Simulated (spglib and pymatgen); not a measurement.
Space group P2/m (No. 10); a = 6.627 Å, b = 3.867 Å, c = 6.849 Å, α = γ = 90.00°, β = 90.37°

```tsv
atom	site	symmetry	x	y	z
Hf	1f	2/m	0.0000	0.5000	0.5000
Te	1a	2/m	0.0000	0.0000	0.0000
Se	2m	m	0.2353	0.0000	0.3434
Se	2n	m	0.7576	0.5000	0.1828
```

### Question
Expand the sites to the full conventional cell.

### Answer
6 atoms, in fractional coordinates:

```csv
atom,x,y,z
Hf,0.0000,0.5000,0.5000
Te,0.0000,0.0000,0.0000
Se,0.2353,0.0000,0.3434
Se,0.7647,0.0000,0.6566
Se,0.2424,0.5000,0.8172
Se,0.7576,0.5000,0.1828
```

The structure is the DFT-relaxed one (GGA, GGA+U or r2SCAN) of Materials Project entry mp-989651. (spglib and pymatgen; tolerance 0.01 Å.)
